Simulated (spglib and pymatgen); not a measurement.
This cell was written in a non-standard basis with a shifted origin.

```
Cs2NiAs2
1.0
   -4.16816    -8.20567     4.44427
   -6.08742     1.78351     3.44892
   -2.00667     2.86779    -5.02481
As Cs Ni
4 4 2
Direct
  0.37963   0.08312   0.53606
  0.37963   0.74890   0.53606
  0.73783   0.90402   0.39426
  0.73783   0.56980   0.39426
  0.74663   0.23251   0.90306
  0.97555   0.61805   0.13198
  0.14191   0.03487   0.79834
  0.37083   0.42041   0.02726
  0.55873   0.82646   0.46516
  0.55873   0.82646   0.96516
```

Problem. Determine the space group and list the independent atoms.

Solution. Orthorhombic, point group mmm, Pearson symbol oS20; the primitive cell holds 10 atoms. Sites, in one of the equivalent choices of origin:

Space group Cmcm (No. 63); a = 7.220 Å, b = 14.687 Å, c = 6.124 Å, α = β = γ = 90.00°

| atom | site | symmetry | x | y | z |
|---|---|---|---|---|---|
| Cs | 4c | m2m | 0.0000 | 0.2084 | 0.7500 |
| Cs | 4c | m2m | 0.0000 | 0.4060 | 0.2500 |
| Ni | 4a | 2/m.. | 0.0000 | 0.0000 | 0.0000 |
| As | 8g | ..m | 0.1671 | 0.0896 | 0.2500 |

The structure is the DFT-relaxed one (GGA, GGA+U or r2SCAN) of Materials Project entry mp-1206689. By spglib and pymatgen, symprec 0.01 Å.
